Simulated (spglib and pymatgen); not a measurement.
Sm2SiSeO4: orthorhombic, a = 6.1814 Å, b = 7.1479 Å, c = 11.0245 Å, α = 90.00°, β = 90.00°, γ = 90.00°.

Question: Give the spacings of the planes (1 2 -1) and (3 0 -1) and the angle between them.

Answer: d(1 2 -1) = 2.979 Å, d(3 0 -1) = 2.025 Å, angle between normals 58.4°; both lie in the zone [-1 -1 -3].

Question: Give the spacings of the planes (111) and (0 -2 3) and the angle between them.

Answer: d(111) = 4.304 Å, d(0 -2 3) = 2.562 Å, angle between normals 99.2°; both lie in the zone [5 -3 -2].

Question: Compute d for (2 1 -1) and (321) and their interplanar angle.

Answer: d(2 1 -1) = 2.747 Å, d(321) = 1.762 Å, angle between normals 24.5°; both lie in the zone [3 -5 1].

The structure is the DFT-relaxed one (GGA, GGA+U or r2SCAN) of Materials Project entry mp-18610. Analysis: spglib and pymatgen, 0.01 Å.
